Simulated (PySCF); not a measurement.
Gas-phase reaction: 3 SnH2Cl2 + SnF2 = 2 SnH2 + 2 SnHCl3 + F2

Computed with PySCF and rigid-rotor harmonic-oscillator thermochemistry at 1 bar. † marks an energy on the PBE0/def2-TZVP geometry and frequencies. MP2 freezes the core. All species are closed-shell singlets. Sn: scalar-relativistic def2 core potential, no spin-orbit coupling. SnH2Cl2, SnH2, SnHCl3: computed as isolated molecules; such fragments, hydroxides, amides, oligomers or adducts are transient or little studied in the gas. MP2 isn't extrapolated to the basis-set limit; its ΔH°(298 K) is 854.0 kJ in def2-SVP and 888.7 kJ in def2-TZVPP. The harmonic model lacks anharmonicity and excited electronic states, which grow with temperature; levels with a mode under 35 cm⁻¹ are left out. Soft modes under 120 cm⁻¹ make the harmonic entropy rough for SnH2Cl2, SnHCl3.

ΔH° and ΔS° at 298 K: BLYP/def2-TZVP† 813 kJ, 126 J/K; HF/def2-TZVP† 876 kJ, 126 J/K; M06-2X/def2-TZVP† 887 kJ, 126 J/K; MP2/def2-TZVPP† 889 kJ, 126 J/K.

### Question
With the heat capacities included, give log10 K (1 bar) at 600, 800, 1000, 2000, 2500 K from BLYP/def2-TZVP†, HF/def2-TZVP†, M06-2X/def2-TZVP†, MP2/def2-TZVPP†.

### Answer
| T (K) | BLYP/def2-TZVP† | HF/def2-TZVP† | M06-2X/def2-TZVP† | MP2/def2-TZVPP† |
|---|---|---|---|---|
| 600 | -64.1 | -69.7 | -70.7 | -70.8 |
| 800 | -46.5 | -50.6 | -51.4 | -51.4 |
| 1000 | -35.9 | -39.2 | -39.8 | -39.9 |
| 2000 | -14.9 | -16.5 | -16.8 | -16.8 |
| 2500 | -10.7 | -12.0 | -12.3 | -12.3 |
